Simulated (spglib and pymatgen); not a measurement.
An unreduced description of a crystal follows.

```yaml
crystal:
  lattice:
    - [12.11774, -4.03924, -7.92160]
    - [-8.07849, 8.07849, 0.00000]
    - [0.00000, -8.07849, 15.84321]
  atoms:
    - { symbol: Si, position: [0.05367, 0.66402, 0.96919] }
    - { symbol: Si, position: [0.12583, 0.37922, 0.75527] }
    - { symbol: Si, position: [0.98151, 0.44882, 0.18311] }
    - { symbol: Si, position: [0.05367, 0.16402, 0.96919] }
    - { symbol: Si, position: [0.55367, 0.52098, 0.96919] }
    - { symbol: Si, position: [0.55367, 0.30706, 0.96919] }
    - { symbol: Sr, position: [0.55367, 0.91402, 0.46919] }
    - { symbol: Sr, position: [0.55683, 0.73837, 0.61157] }
    - { symbol: Sr, position: [0.11371, 0.93447, 0.89001] }
    - { symbol: Sr, position: [0.55051, 0.08967, 0.32681] }
    - { symbol: Sr, position: [0.27207, 0.67201, 0.68759] }
    - { symbol: Sr, position: [0.55367, 0.41402, 0.46919] }
    - { symbol: Sr, position: [0.99363, 0.89357, 0.04837] }
    - { symbol: Sr, position: [0.83527, 0.51681, 0.25079] }
    - { symbol: Sr, position: [0.27207, 0.31123, 0.68759] }
    - { symbol: Sr, position: [0.83527, 0.15603, 0.25079] }
```

### Question
Determine the space group and list the independent atoms.

### Answer
Tetragonal, point group 4/mmm, Pearson symbol tI32; the primitive cell holds 16 atoms. Sites, in one of the equivalent choices of origin:

Space group I4/mcm (No. 140); a = b = 8.078 Å, c = 15.843 Å, α = β = γ = 90.00°

```
atom  site  symmetry       x       y       z
----  ----  --------  ------  ------  ------
Sr     16l       ..m  0.3196  0.1804  0.1408
Sr      4c     4/m..  0.0000  0.0000  0.0000
Si      8h      m.2m  0.1070  0.3930  0.0000
Si      4a       422  0.0000  0.0000  0.2500
```

Coordinates from mp-746 of the Materials Project (computed, not measured). By spglib and pymatgen, symprec 0.01 Å.
